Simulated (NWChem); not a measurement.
Species: C2H8BN; SMILES BN(C)C

```xyz
12

B      0.0000     1.5402     0.0000
H     -1.0463     2.1223     0.0003
H      1.0463     2.1224    -0.0002
N      0.0000     0.1472    -0.0001
C      1.2171    -0.6557    -0.0001
C     -1.2171    -0.6557     0.0001
H      1.2601    -1.3032     0.8873
H      1.2589    -1.3046    -0.8867
H      2.0909    -0.0021    -0.0016
H     -1.2600    -1.3034    -0.8873
H     -1.2589    -1.3045     0.8867
H     -2.0909    -0.0022     0.0013
```
Atoms are numbered in this order, from 1.

Results from NWChem. The geometry was optimised at B3LYP/6-31G* (spherical d). B3LYP is NWChem's, with the RPA form of VWN correlation. Field at 589 nm.

For level B3LYP/def2-SVPD:

isotropic polarisability (bohr³): 52.9
anisotropy (bohr³): 18.6

### Question
What are these values for level B3LYP/def2-SVP?

### Answer
* **isotropic polarisability (bohr³)**: 45.8
* **anisotropy (bohr³)**: 20.0
